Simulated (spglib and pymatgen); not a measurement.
Film: LaNiSnH2, P6₃/mmc (No. 194), a = b = 4.4463 Å, c = 8.6790 Å, α = β = 90.00°, γ = 120.00°.

Substrate: Al2O3, R-3c, hexagonal axes (No. 167), a = b = 4.8050 Å, c = 13.1162 Å, α = β = 90.00°, γ = 120.00°; face (110).

Question: Find a small coincidence cell for low-index faces of LaNiSnH2 on Al2O3 (110), and its misfit.

Answer: This is not unique; one that fits is lattice matching after Zur and McGill, cells up to 250 Å², about 3 % in length and 1 % in angle, strain as put on the film; geometry alone, chemistry at the interface ignored.

```tsv
film face	film meshes	substrate meshes	area (Å²)	side 1 (Å)	side 2 (Å)	angle (°)	strain 1 (%)	strain 2 (%)
(001)	none	–	–	–	–	–	–	–
(100)	none	–	–	–	–	–	–	–
(110)	none	–	–	–	–	–	–	–
(101)	5	6	218.3	11.93	18.35	86.1	+2.8	+0.6
```

Al2O3: Coordinates from mp-1143 of the Materials Project (computed, not measured).

The structure is the DFT-relaxed one (GGA, GGA+U or r2SCAN) of Materials Project entry mp-24805. Worked out with spglib and pymatgen to 0.01 Å.
